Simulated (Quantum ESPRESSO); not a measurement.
```
NaRb2ScF6
1.0
    0.00000     4.37453     4.37453
    4.37453     0.00000     4.37453
    4.37453     4.37453     0.00000
Rb Na Sc F
2 1 1 6
Direct
  0.75000   0.75000   0.75000
  0.25000   0.25000   0.25000
  0.50000   0.50000   0.50000
  0.00000   0.00000   0.00000
  0.76677   0.23323   0.23323
  0.23323   0.76677   0.76677
  0.23323   0.76677   0.23323
  0.76677   0.23323   0.76677
  0.23323   0.23323   0.76677
  0.76677   0.76677   0.23323
```
The cell comes from the Materials Project (a computed structure). It is Rb2NaScF6 in Fm-3m; whether this form has been observed was not checked. Stability against distortions was not tested. The run has no spin polarisation.

With PBE (a modified build of Quantum ESPRESSO; gradients by PAW reconstruction on its ground state; JTH PAW datasets, 30 Ha):

```tsv
quantity	PBE
Vzz F (a.u.)	0.266
```

Cores are frozen. Against all-electron runs on small test molecules, this scheme's |Vzz| missed by −6 to +4 % (−29 % in KF) on F. Static lattice: thermal averaging is not included.

**Question.** What does the LDA, on its own JTH datasets and the same geometry, give?

**Answer.** 
```json
[
 {"quantity": "Vzz F (a.u.)", "LDA": "0.254", "LDA − PBE": "-0.012"}
]
```

As single numbers, gradients under 0.02 a.u. lie near what cutoff and mesh leave (some 0.003 a.u. in our sweeps).
